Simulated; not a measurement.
# How does a perpendicular field change the gap of a stack? H-type HfCl2 bilayer, AA; puckered SnSe bilayer, AB; and others

A field along the normal shifts the electron levels of the layers of a stack against each other, which can narrow the gap. How much does it do so in these stacks?

How it was computed: unnamed code, plane waves with PAW datasets (the program's set soft_2), functional as listed. Cell and atoms are relaxed without field and then held; the field is the one outside the slab, along the direction from the lower to the upper layer, with a dipole correction. It raises electron energies on the upper side; 18 Å of vacuum. The vacuum step is the upper level less the lower, without field. Each gap is the smaller of those found on the symmetry path and on the k-mesh.

What came out:

| stack | functional | outer atoms apart (Å) | vacuum step (eV) | gap, no field (eV) | largest field (V/Å) | gap there (eV) | mean slope (eV per V/Å) |
| --- | --- | --- | --- | --- | --- | --- | --- |
| H-type HfCl2 bilayer, AA | PBE-D3(BJ) | 10.4 | 0.00 | 0.84 | 0.3 | 0.38 | −1.54 |
| 1T-HfS2 bilayer, AB | PBE-D3(BJ) | 8.8 | 0.00 | 1.04 | 0.4 | 0.71 | −0.85 |
| H-type MoSSe bilayer, 3R (AB) | PBE-D3(BJ) | 9.4 | +1.32 | 0.88 | 0.4 | 0.65 | −0.56 |
| H-type MoS2 3 layers, AA' | LDA | 15.2 | 0.00 | 0.96 | 0.35 | 0.78 | −0.49 |
| puckered SnS bilayer, AA | PBE-D3(BJ) | 8.9 | 0.00 | 1.05 | 0.4 | 0.90 | −0.37 |
| puckered SnS 3 layers, AB | PBE-D3(BJ) | 14.2 | 0.00 | 0.95 | 0.4 | 0.85 | −0.25 |
| puckered SnSe bilayer, AB | PBE-D3(BJ) | 8.7 | 0.00 | 0.89 | 0.4 | 0.87 | −0.06 |

**Reading.** The mean slope runs from −1.54 (H-type HfCl2 bilayer, AA) to −0.06 eV per V/Å (puckered SnSe bilayer, AB). The gap changes in every stack. Unscreened, electron energies at the outer atoms would part by the field times their distance, 10.4 eV per V/Å for H-type HfCl2 bilayer, AA; its mean slope is 15 % of that, as the stack screens the field and band edges need not sit on the outer layers.

What the numbers leave out: The change need not be linear, and the largest fields differ between rows. Functionals are mixed. Spin-orbit coupling is left out; slopes are formed before rounding. Magnetic stacks, RPBE runs, gaps under 0.3 eV, affinities under 2.5 eV (where a strong field can spill charge into the vacuum) and elements from Hg on are not in this series. A stack with a vacuum step answers the two signs of the field differently. The table is a selection: not every member that was run is listed.

Measured cost of this study's runs, whether or not they are used above (cutoff 420 eV), on shared hosts:

| run | level | formula | atoms | k-mesh | hardware | runs | wall time |
| --- | --- | --- | --- | --- | --- | --- | --- |
| cell relaxation | PBE-D3(BJ) | HfCl2 | 6 | 12×12×1 | 4 threads of Arm Neoverse V2 | 1 | 89 s |
| SCF, bands and DOS | PBE-D3(BJ) | HfCl2 | 6 | 18×18×1 | 4 threads of Arm Neoverse V2 | 2 | 24 to 27 s each |
| SCF and bands | PBE-D3(BJ) | HfCl2 | 6 | 18×18×1 | 4 threads of Arm Neoverse V2 | 4 | 19 to 21 s each |
| relaxation of atoms | PBE-D3(BJ) | HfCl2 | 6 | 12×12×1 | 4 threads of Arm Neoverse V2 | 2 | 14 s each |
| SCF and bands | PBE, spin-orbit | HfCl2 | 6 | 12×12×1 | 4 threads of Arm Neoverse V2 | 2 | 83 to 93 s each |
| cell relaxation | PBE-D3(BJ) | HfS2 | 6 | 12×12×1 | 4 threads of Arm Neoverse N1 | 1 | 2.1 min |
| SCF, bands and DOS | PBE-D3(BJ) | HfS2 | 6 | 18×18×1 | 4 threads of Arm Neoverse N1 | 1 | 45 s |
| SCF and bands | PBE-D3(BJ) | HfS2 | 6 | 18×18×1 | 4 threads of Arm Neoverse N1 | 10 | 48 to 53 s each |
| cell relaxation | PBE-D3(BJ) | MoSeS; SnS | 6 to 8 | 8×8×1 to 12×12×1 | 4 threads of Arm Neoverse V1 | 2 | 90 s to 5.4 min each |
| SCF, bands and DOS | PBE-D3(BJ) | MoSeS; SnS | 6 to 8 | 10×12×1 to 18×18×1 | 4 threads of Arm Neoverse V1 | 2 | 21 to 57 s each |
| SCF and bands | PBE-D3(BJ) | MoSeS; SnS | 6 to 8 | 10×12×1 to 18×18×1 | 4 threads of Arm Neoverse V1 | 20 | 21 to 63 s each |
| cell relaxation | LDA | MoS2 | 9 | 12×12×1 | 4 threads of Arm Neoverse N1 | 1 | 5.4 min |
| SCF, bands and DOS | LDA | MoS2 | 9 | 18×18×1 | 4 threads of Arm Neoverse N1 | 2 | 1.7 to 1.8 min each |
| SCF and bands | LDA | MoS2 | 9 | 18×18×1 | 4 threads of Arm Neoverse N1 | 4 | 76 s to 1.7 min each |
| relaxation of atoms | LDA | MoS2 | 9 | 12×12×1 | 4 threads of Arm Neoverse N1 | 2 | 64 to 71 s each |
| SCF and bands | PBE, spin-orbit | MoS2 | 9 | 12×12×1 | 4 threads of Arm Neoverse N1 | 2 | 4.9 to 6.3 min each |
| cell relaxation | PBE-D3(BJ) | SnS | 12 | 8×8×1 | 4 threads of AMD EPYC 7R43 (Zen 3) | 1 | 6.4 min |
| SCF, bands and DOS | PBE-D3(BJ) | SnS | 12 | 10×12×1 | 4 threads of AMD EPYC 7R43 (Zen 3) | 1 | 85 s |
| SCF and bands | PBE-D3(BJ) | SnS | 12 | 10×12×1 | 4 threads of AMD EPYC 7R43 (Zen 3) | 10 | 89 to 91 s each |
| cell relaxation | PBE-D3(BJ) | SnSe | 8 | 8×8×1 | 4 threads of Intel Xeon at 2.50GHz (Skylake/Cascade Lake) | 1 | 9.7 min |
| SCF, bands and DOS | PBE-D3(BJ) | SnSe | 8 | 10×10×1 | 4 threads of Intel Xeon at 2.50GHz (Skylake/Cascade Lake) | 1 | 2.2 min |
| SCF and bands | PBE-D3(BJ) | SnSe | 8 | 10×10×1 | 4 threads of Intel Xeon at 2.50GHz (Skylake/Cascade Lake) | 10 | 2.2 to 2.6 min each |
